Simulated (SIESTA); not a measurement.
SIESTA 5.4.2, DFT, PBE, numerical atomic orbitals DZP, PseudoDojo PBE standard norm-conserving (rewritten from UPF to PSML): Sr2MgH6, atoms displaced (from the phase in space group 164, mp-644225) (H6MgSr2), 9 atoms. Basis and mesh were picked for this test and aren't claimed converged.

```json
{
  "cell": "5.48, 5.48, 4.19 Å; 90, 90, 120°",
  "distance_to_the_nearest_atom": "1.89 to 2.52 Å",
  "task": "scf",
  "k mesh": "4×4×6",
  "PAO.BasisSize": "DZP",
  "PAO.EnergyShift": "0.01 Ry",
  "MeshCutoff": "300 Ry",
  "ElectronicTemperature": "300 K",
  "MaxSCFIterations": "200",
  "SCF.DM.Tolerance": "0.0001",
  "Diag.ParallelOverK": "true",
  "SolutionMethod": "diagon (default)",
  "Diag.Algorithm": "Divide-and-Conquer (default)",
  "SCF.H.Tolerance": "0.001 eV (default)",
  "k-points": "60",
  "basis_orbitals": "57",
  "electrons": "36",
  "real_space_mesh": "50×50×48"
}
```

Settings of this run: SCF.Mixer.Method = linear, SCF.Mixer.Weight = 0.25, SCF.Mixer.History = 6, SCF.Mix = Hamiltonian, SCF.Mix.First = true; 2 ranks.

```
iteration  FreeEng (eV)     dDmax  dHmax (eV)
---------  ------------  --------  ----------
1          -3572.387097  1.757277    5.113983
2          -3573.257856  0.091229    3.461885
3          -3573.605872  0.054929    2.356261
4          -3573.746905  0.034847    1.612880
5          -3573.804610  0.022726    1.109984
6          -3573.828389  0.014797    0.767619
7          -3573.838244  0.009631    0.533151
8          -3573.842349  0.006268    0.371710
9          -3573.844066  0.004081    0.260018
10         -3573.844788  0.002659    0.182421
11         -3573.845093  0.001734    0.128312
12         -3573.845223  0.001132    0.090459
13         -3573.845278  0.000740    0.063903
14         -3573.845302  0.000485    0.045224
15         -3573.845312  0.000318    0.032057
16         -3573.845317  0.000209    0.022757
17         -3573.845319  0.000138    0.016176
18         -3573.845320  0.000091    0.011512
19         -3573.845320  0.000061    0.008202
20         -3573.845321  0.000041    0.005849
21         -3573.845321  0.000029    0.004175
22         -3573.845321  0.000021    0.002982
23         -3573.845321  0.000016    0.002132
24         -3573.845321  0.000011    0.001525
25         -3573.845321  0.000008    0.001092
26         -3573.845321  0.000006    0.000782
```

It converged after 26 SCF iterations.

**Question.** The cycle is slow. Which setting should be changed?

**Answer.** Several could match; the one computed here: SCF.Mixer.Method = Broyden (9 SCF iterations), all else kept. With more settings changed, the fewest of all runs of this system: SCF.Mixer.Method = Pulay, SCF.Mixer.Weight = 0.8, SCF.Mixer.Variant = stable (default) (6). The first change moves the result by: energy equal as printed, forces (largest component) 0.045 meV/Å, pressure under 0.001 GPa. Counts are of single runs.
